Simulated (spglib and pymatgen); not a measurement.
# Zr6NiSn2: a form to analyse

Zr₆NiSn₂: hexagonal, a = 7.9467 Å, b = 7.9467 Å, c = 3.5438 Å, α = 90.00°, β = 90.00°, γ = 120.00°.

**Question.** Compute d for (3 -1 2) and (1 3 -1) and their interplanar angle.

**Answer.** d(3 -1 2) = 1.464 Å, d(1 3 -1) = 1.680 Å, angle between normals 100.6°; both lie in the zone [-1 1 2].

**Question.** Compute d for (311) and (3 -2 1) and their interplanar angle.

**Answer.** d(311) = 1.680 Å, d(3 -2 1) = 2.097 Å, angle between normals 46.4°; both lie in the zone [1 0 -3].

**Question.** Compute d for (310) and (100) and their interplanar angle.

**Answer.** d(310) = 1.909 Å, d(100) = 6.882 Å, angle between normals 13.9°; both lie in the zone [0 0 -1].

Coordinates from mp-1206510 of the Materials Project (computed, not measured). (spglib and pymatgen; tolerance 0.01 Å.)
